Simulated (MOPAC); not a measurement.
MOPAC input (MNDO):

```
MNDO PRECISE GNORM=0.05 LET XYZ CHARGE=1 GEO-OK AUX(PRECISION=9) THREADS=1
NO2

N     0.00000000 1    0.00000000 1    0.00000000 1
O     0.00000000 1    0.00000000 1    1.11537500 1
O    -0.00000000 1   -0.00000000 1   -1.11537500 1
```

From the output:

```
                                                       MOPAC v23.2.5 Linux

          FINAL HEAT OF FORMATION =        240.60196 KCAL/MOL =    1006.67861 KJ/MOL

          COSMO AREA              =         62.68 SQUARE ANGSTROMS
          COSMO VOLUME            =         43.33 CUBIC ANGSTROMS

          GRADIENT NORM           =          0.02565          =       0.01481 PER ATOM
          IONIZATION POTENTIAL    =         21.882698 EV
          HOMO LUMO ENERGIES (EV) =        -21.883 -9.140
          NO. OF FILLED LEVELS    =          8
          MOLECULAR WEIGHT        =         46.0055         POINT GROUP:  D*h

          MOLECULAR DIMENSIONS (Angstroms)

            Atom       Atom       Distance
            O     3    O     2     2.26451
            N     1    O     2     0.00000
            N     1    O     3     0.00000

          SCF CALCULATIONS        =         12

   ATOM   CHEMICAL          X               Y               Z
  NUMBER   SYMBOL      (ANGSTROMS)     (ANGSTROMS)     (ANGSTROMS)

     1       N          0.00000000  *   0.00000000  *   0.00000216  *
     2       O         -0.00000000  *  -0.00000000  *   1.13225622  *
     3       O          0.00000000  *  -0.00000000  *  -1.13225825  *

                             CARTESIAN COORDINATES

   1    N        0.000000000     0.000000000     0.000002162
   2    O       -0.000000000    -0.000000000     1.132256222
   3    O        0.000000000    -0.000000000    -1.132258245

           Empirical Formula: N O2  =     3 atoms

      MOLECULAR POINT GROUP   :   D*h

                  EIGENVALUES
 -57.08636 -54.46818 -33.49860 -29.01256 -28.94741 -28.94741 -21.88270 -21.88270
  -9.14006  -9.14006  -7.65566   0.20602

              NET ATOMIC CHARGES AND DIPOLE CONTRIBUTIONS

  ATOM NO.   TYPE          CHARGE      No. of ELECS.   s-Pop       p-Pop
    1          N           0.608641        4.3914     1.43047     2.96089
    2          O           0.195683        5.8043     1.91986     3.88446
    3          O           0.195676        5.8043     1.91986     3.88446
 DIPOLE           X         Y         Z       TOTAL
 POINT-CHG.    -0.000     0.000     0.000     0.000
 HYBRID         0.000     0.000     0.000     0.000
 SUM            0.000     0.000     0.000     0.000

          ATOMIC ORBITAL ELECTRON POPULATIONS

     Atom    s        px        py        pz
    1  N   1.43047   0.99086   0.99086   0.97917
    2  O   1.91986   1.50457   1.50457   0.87533
    3  O   1.91986   1.50457   1.50457   0.87532

 **********************
 *                    *
 * JOB ENDED NORMALLY *
 *                    *
 **********************

 == MOPAC DONE ==
```

The dipole moment of an ion depends on the origin.

The geometry given is a B3LYP-D3(BJ)/def2-TZVP minimum.
